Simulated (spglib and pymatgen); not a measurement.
Space group Pm-3m (No. 221); a = b = c = 4.4487 Å, α = β = γ = 90.00°

```
atom  site  symmetry       x       y       z
----  ----  --------  ------  ------  ------
Rb      1a      m-3m  0.0000  0.0000  0.0000
Yb      1b      m-3m  0.5000  0.5000  0.5000
F       3c    4/mm.m  0.0000  0.5000  0.5000
```

### Question
What layers does a cut along (110) meet, and what is the surface unit cell?

### Answer
Surface mesh 4.449 Å × 6.291 Å, angle 90.0°, area 27.99 Å². The stacking repeats (up to a lateral shift) every 3.146 Å. Layers (atoms within 0.1 Å grouped), per mesh:

```tsv
layer	height (Å)	atoms	gap to next (Å)
1	0.00	F2	1.57
2	1.57	F Yb Rb	1.57
```

Coordinates from mp-6952 of the Materials Project (computed, not measured). (spglib and pymatgen; tolerance 0.01 Å.)
